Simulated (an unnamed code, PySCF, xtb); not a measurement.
Noncovalent pair: H2O (SMILES O) (first 3 atoms) with C3H8O (SMILES CC(C)O); geometry from B3LYP-D3(BJ)/def2-TZVP, rigid monomers moved along the line of their centres of mass till H3···O7 is 2.16 Å.
(charge 0, multiplicity 1):
```xyz
15

O     -0.50999    -0.24999     0.81977
H     -0.89635     0.48937     0.34104
H     -0.84043    -0.16947     1.73175
C      1.09996    -1.16617     4.19754
C      0.19178     0.00617     4.53587
C      0.76240     1.33919     4.09184
O     -1.08726    -0.13039     3.87768
H      2.06234    -1.06286     4.70268
H      1.27227    -1.21309     3.12110
H      0.65689    -2.11213     4.51969
H      0.01473     0.03267     5.61785
H      0.07038     2.14833     4.32706
H      0.94163     1.33187     3.01545
H      1.70793     1.53302     4.59999
H     -1.47586    -0.97518     4.13160
```

Interaction energies are E(AB) − E(A) − E(B) at the monomers' geometry in the complex; basis-set methods are counterpoise corrected. Rows marked so take none.

Correlated levels freeze the cores. Rows in 3-21G, 6-31G* carry no dispersion term and start afresh at each structure (6-31G* with six Cartesian d functions). MP2/6-31G* freezes PySCF's default core.

Programs: unnamed code; PySCF for 3-21G rows, 6-31G* rows, the dispersion terms; xtb for the GFN methods. Each number belongs to the level named beside it.

```tsv
level	interaction energy (meV)
GFN-FF	-266.7
HF/3-21G (no counterpoise)	-440.0
HF/6-31G* (no counterpoise)	-271.9
HF/aug-cc-pVDZ	-176.7
r2SCAN-D3(BJ)/def2-TZVPPD	-268.6
PBE0-D4/def2-TZVPPD	-261.4
M06-2X/6-31G* (no counterpoise)	-369.7
MP2/6-31G*	-228.2
SCS-MP2/aug-cc-pVDZ	[?]
```

**Question.** What belongs in the gaps?

**Answer.** 
- SCS-MP2/aug-cc-pVDZ, interaction energy (meV): -214.6
